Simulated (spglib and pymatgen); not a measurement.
**Ba7Ga4Sb9 in Pmmn**

Space group Pmmn, origin choice 1 (No. 59); a = 10.988 Å, b = 18.385 Å, c = 7.225 Å, α = β = γ = 90.00°

```csv
atom,site,symmetry,x,y,z
Ba,2b,mm2,0.0000,0.5000,0.0764
Ba,8g,1,0.2290,0.1245,0.5425
Ba,4e,m..,0.0000,0.2140,0.0410
Ga,4f,.m.,0.1806,0.0000,0.0578
Ga,4e,m..,0.5000,0.1275,0.2588
Sb,4e,m..,0.0000,0.2571,0.5206
Sb,8g,1,0.2898,0.1322,0.0455
Sb,2a,mm2,0.0000,0.0000,0.7883
Sb,2a,mm2,0.0000,0.0000,0.3304
Sb,2b,mm2,0.5000,0.0000,0.4562
```

Generate every atomic position in the conventional cell.

40 atoms, in fractional coordinates:

```json
[
 {"atom": "Ba", "x": "0.0000", "y": "0.5000", "z": "0.0764"},
 {"atom": "Ba", "x": "0.5000", "y": "0.0000", "z": "0.9236"},
 {"atom": "Ba", "x": "0.2290", "y": "0.1245", "z": "0.5425"},
 {"atom": "Ba", "x": "0.2290", "y": "0.8755", "z": "0.5425"},
 {"atom": "Ba", "x": "0.2710", "y": "0.3755", "z": "0.4575"},
 {"atom": "Ba", "x": "0.2710", "y": "0.6245", "z": "0.4575"},
 {"atom": "Ba", "x": "0.7290", "y": "0.3755", "z": "0.4575"},
 {"atom": "Ba", "x": "0.7290", "y": "0.6245", "z": "0.4575"},
 {"atom": "Ba", "x": "0.7710", "y": "0.1245", "z": "0.5425"},
 {"atom": "Ba", "x": "0.7710", "y": "0.8755", "z": "0.5425"},
 {"atom": "Ba", "x": "0.0000", "y": "0.2140", "z": "0.0410"},
 {"atom": "Ba", "x": "0.0000", "y": "0.7860", "z": "0.0410"},
 {"atom": "Ba", "x": "0.5000", "y": "0.2860", "z": "0.9590"},
 {"atom": "Ba", "x": "0.5000", "y": "0.7140", "z": "0.9590"},
 {"atom": "Ga", "x": "0.1806", "y": "0.0000", "z": "0.0578"},
 {"atom": "Ga", "x": "0.3194", "y": "0.5000", "z": "0.9422"},
 {"atom": "Ga", "x": "0.6806", "y": "0.5000", "z": "0.9422"},
 {"atom": "Ga", "x": "0.8194", "y": "0.0000", "z": "0.0578"},
 {"atom": "Ga", "x": "0.0000", "y": "0.3725", "z": "0.7412"},
 {"atom": "Ga", "x": "0.0000", "y": "0.6275", "z": "0.7412"},
 {"atom": "Ga", "x": "0.5000", "y": "0.1275", "z": "0.2588"},
 {"atom": "Ga", "x": "0.5000", "y": "0.8725", "z": "0.2588"},
 {"atom": "Sb", "x": "0.0000", "y": "0.2571", "z": "0.5206"},
 {"atom": "Sb", "x": "0.0000", "y": "0.7429", "z": "0.5206"},
 {"atom": "Sb", "x": "0.5000", "y": "0.2429", "z": "0.4794"},
 {"atom": "Sb", "x": "0.5000", "y": "0.7571", "z": "0.4794"},
 {"atom": "Sb", "x": "0.2102", "y": "0.3678", "z": "0.9545"},
 {"atom": "Sb", "x": "0.2102", "y": "0.6322", "z": "0.9545"},
 {"atom": "Sb", "x": "0.2898", "y": "0.1322", "z": "0.0455"},
 {"atom": "Sb", "x": "0.2898", "y": "0.8678", "z": "0.0455"},
 {"atom": "Sb", "x": "0.7102", "y": "0.1322", "z": "0.0455"},
 {"atom": "Sb", "x": "0.7102", "y": "0.8678", "z": "0.0455"},
 {"atom": "Sb", "x": "0.7898", "y": "0.3678", "z": "0.9545"},
 {"atom": "Sb", "x": "0.7898", "y": "0.6322", "z": "0.9545"},
 {"atom": "Sb", "x": "0.0000", "y": "0.0000", "z": "0.7883"},
 {"atom": "Sb", "x": "0.5000", "y": "0.5000", "z": "0.2117"},
 {"atom": "Sb", "x": "0.0000", "y": "0.0000", "z": "0.3304"},
 {"atom": "Sb", "x": "0.5000", "y": "0.5000", "z": "0.6696"},
 {"atom": "Sb", "x": "0.0000", "y": "0.5000", "z": "0.5438"},
 {"atom": "Sb", "x": "0.5000", "y": "0.0000", "z": "0.4562"}
]
```

Structure: Materials Project mp-28314, relaxed with DFT. (spglib and pymatgen; tolerance 0.01 Å.)
